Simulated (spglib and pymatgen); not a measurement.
Li6PS5I: one structure

Space group Cc (No. 9); a = 12.6269 Å, b = 7.2920 Å, c = 12.3979 Å, α = 90.00°, β = 109.48°, γ = 90.00°

```json
[
 {"atom": "Li", "site": "4a", "symmetry": "1", "x": "0.0158", "y": "0.0376", "z": "0.3659"},
 {"atom": "Li", "site": "4a", "symmetry": "1", "x": "0.0145", "y": "0.4335", "z": "0.3468"},
 {"atom": "Li", "site": "4a", "symmetry": "1", "x": "0.1916", "y": "0.4779", "z": "0.1107"},
 {"atom": "Li", "site": "4a", "symmetry": "1", "x": "0.2887", "y": "0.2598", "z": "0.4414"},
 {"atom": "Li", "site": "4a", "symmetry": "1", "x": "0.0086", "y": "0.7158", "z": "0.1114"},
 {"atom": "Li", "site": "4a", "symmetry": "1", "x": "0.2184", "y": "0.0067", "z": "0.6186"},
 {"atom": "P", "site": "4a", "symmetry": "1", "x": "0.2526", "y": "0.7452", "z": "0.3791"},
 {"atom": "S", "site": "4a", "symmetry": "1", "x": "0.3099", "y": "0.5162", "z": "0.3183"},
 {"atom": "S", "site": "4a", "symmetry": "1", "x": "0.3108", "y": "0.0188", "z": "0.8254"},
 {"atom": "S", "site": "4a", "symmetry": "1", "x": "0.3077", "y": "0.2556", "z": "0.0554"},
 {"atom": "S", "site": "4a", "symmetry": "1", "x": "0.1267", "y": "0.7495", "z": "0.0010"},
 {"atom": "S", "site": "4a", "symmetry": "1", "x": "0.0798", "y": "0.7418", "z": "0.3208"},
 {"atom": "I", "site": "4a", "symmetry": "1", "x": "0.0048", "y": "0.2629", "z": "0.1329"}
]
```

Primitive lattice vectors (Å):
```
 6.3135  -3.6460   0.0000
 6.3135   3.6460   0.0000
-4.1353   0.0000  11.6879
```

### Question
Compute the reciprocal basis b1, b2, b3 (a_i·b_j = 2π δ_ij).

### Answer
rows in 1/Å:
```
 0.4976  -0.8617   0.1761
 0.4976   0.8617   0.1761
 0.0000   0.0000   0.5376
```

Zone volume 0.4610 Å⁻³.

### Question
How many irreducible k-points remain of a Γ-centred 6×6×3 mesh, with time reversal?

### Answer
34 of 108.

The structure is the DFT-relaxed one (GGA, GGA+U or r2SCAN) of Materials Project entry mp-950995. Analysis: spglib and pymatgen, 0.01 Å.
